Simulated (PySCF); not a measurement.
Gas-phase reaction: 3 ZrOCl2 + 6 HOCl ⇌ 3 ZrCl4.H2O + 2 O3

Method: PySCF energies (xtb for GFN2) plus ideal-gas RRHO corrections (1 bar). † marks an energy on the PBE0/def2-TZVP geometry and frequencies; other levels use their own. All species are closed-shell singlets. B3LYP is the form with VWN-RPA correlation. Zr: scalar-relativistic def2 core potential, no spin-orbit coupling. Adducts (ZrCl4.H2O) have no counterpoise correction, and HF, PBE, BLYP, B3LYP and PBE0 lack dispersion. ZrOCl2, ZrCl4.H2O: computed as isolated molecules; such fragments, hydroxides, amides, oligomers or adducts are transient or little studied in the gas. The harmonic model lacks anharmonicity and excited electronic states, which grow with temperature; levels with a mode under 35 cm⁻¹ are left out. Strong static correlation: O3. Soft modes under 120 cm⁻¹ make the harmonic entropy rough for ZrOCl2, ZrCl4.H2O.

ΔH° and ΔS° at 298 K: B3LYP/def2-TZVP† -827 kJ, -637 J/K; BLYP/def2-TZVP† -826 kJ, -637 J/K; GFN2-xTB -1299 kJ, -575 J/K; HF/def2-TZVP† -735 kJ, -637 J/K; PBE/def2-TZVP† -909 kJ, -637 J/K; PBE0/def2-QZVP† -856 kJ, -637 J/K.

Q: With the heat capacities included, give log10 K (1 bar) at 500, 600, 800, 1000, 1400 K from B3LYP/def2-TZVP†, BLYP/def2-TZVP†, GFN2-xTB, HF/def2-TZVP†, PBE/def2-TZVP†, PBE0/def2-QZVP†.

A: 
```tsv
T (K)	B3LYP/def2-TZVP†	BLYP/def2-TZVP†	GFN2-xTB	HF/def2-TZVP†	PBE/def2-TZVP†	PBE0/def2-QZVP†
500	53.6	53.4	106.1	43.9	62.1	56.6
600	39.4	39.3	83.8	31.4	46.6	42.0
800	22.0	21.9	56.1	15.9	27.3	23.9
1000	11.7	11.6	39.7	6.8	16.0	13.2
1400	0.2	0.1	21.1	-3.3	3.2	1.3
```
